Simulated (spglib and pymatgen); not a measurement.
TcF₄ in Pbca

Space group Pbca (No. 61); a = 5.382 Å, b = 9.337 Å, c = 11.213 Å, α = β = γ = 90.00°

```tsv
atom	site	symmetry	x	y	z
Tc	8c	1	0.4065	0.1284	0.3274
F	8c	1	0.0920	0.2395	0.3073
F	8c	1	0.2187	0.0166	0.1941
F	8c	1	0.0593	0.2482	0.0651
F	8c	1	0.2596	0.0074	0.4359
```

Question: Do the factor-group analysis of the Γ-point phonons.

Answer: Point group mmm, 40 atoms in the primitive cell, 120 modes. Γ = 15Ag + 15B1g + 15B2g + 15B3g + 15Au + 15B1u + 15B2u + 15B3u. Acoustic: B1u + B2u + B3u. IR active: 14B1u + 14B2u + 14B3u. Raman active: 15Ag + 15B1g + 15B2g + 15B3g. Silent: 15Au. (Labels as in phonopy's character tables, standard setting.)

Coordinates from mp-1203061 of the Materials Project (computed, not measured). Worked out with spglib and pymatgen to 0.01 Å.
